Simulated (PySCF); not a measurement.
Constitutional and geometric isomers with formula CH5BSi. Isolated molecules, 0 K electronic values unless said otherwise. One relaxed conformer stands for each flexible species; it need not be the lowest. Strings in code marks are SMILES.

Calculation: r2SCAN-D4/def2-TZVP (PySCF). All candidates: neutral, multiplicity 1. Delta-SCF ions had no search for a lower state. Excitations are Tamm–Dancoff values on a coarser integration grid. The basis has no diffuse functions, so Rydberg states are missing or too high.

The brightest of the four lowest singlets (TDA) comes out as 4.21 eV and the vertical ionisation energy (Delta-SCF) is 8.82 eV. The S1 excitation (TDA) comes out as 4.21 eV.

Problem. Name which member has these values.
A. `B[SiH]=C`
B. `BC=[SiH2]`
C. `[H]/B=[SiH]/C`
D. `CB=[SiH2]`

Solution. A, `B[SiH]=C`. The others give `BC=[SiH2]`: 5.00 eV, 9.47 eV, 4.38 eV; `CB=[SiH2]`: 4.83 eV, 7.61 eV, 2.10 eV; `[H]/B=[SiH]/C`: 5.02 eV, 7.45 eV, 1.39 eV
